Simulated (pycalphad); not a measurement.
An equivalent pycalphad script:

```python
from pycalphad import Database, equilibrium, calculate, variables as v
import numpy as np
db = Database('COST507.tdb')
comps = ['CR', 'MN', 'VA']
phases = ['BCC_A2', 'CBCC_A12', 'CR3MN5', 'CUB_A13', 'FCC_A1', 'HIGH_SIGMA', 'LIQUID', 'SIGMA']
eq = equilibrium(db, comps, phases, {v.X('MN'): 0.2065, v.T: np.arange(2400, 499, -75), v.P: 101325, v.N: 1}, output=['HM', 'SM'])
```

All values are pycalphad results on the COST 507 light-alloy database (1999) (1 atm), not direct measurements. No gas phase is included, though pure Mn would boil below 2127 °C. These are 1990s assessments: newer ones move some temperatures and phases. Phase fractions are per mole of atoms. Diffusion is slow at the low end, where real alloys seldom reach equilibrium.

Results at three of the temperatures:

```
T = 1500.00 K, P = 101325 Pa, N = 1 mol of atoms
G = -77836 J/mol, H = 35605 J/mol, S = 75.63 J/(mol K)  (SER reference)
chemical potentials (J/mol): Cr -71235, Mn -103203
phase             fraction      x(Cr)      x(Mn)
BCC_A2              1.0000     0.7935     0.2065
```

```
T = 1425.00 K, P = 101325 Pa, N = 1 mol of atoms
G = -72244 J/mol, H = 32508 J/mol, S = 73.51 J/(mol K)  (SER reference)
chemical potentials (J/mol): Cr -65967, Mn -96362
phase             fraction      x(Cr)      x(Mn)
BCC_A2              1.0000     0.7935     0.2065
```

```
T = 750.00 K, P = 101325 Pa, N = 1 mol of atoms
G = -29624 J/mol, H = 8995 J/mol, S = 51.49 J/(mol K)  (SER reference)
chemical potentials (J/mol): Cr -26021, Mn -43469
phase             fraction      x(Cr)      x(Mn)
BCC_A2              1.0000     0.7935     0.2065
```

Changes of the phase set, refined by bisection:

```tsv
T (°C)	phases above	phases below
1772.1	liquid	bcc + liquid
1670.6	bcc + liquid	bcc
```

BCC_A2 is bcc.
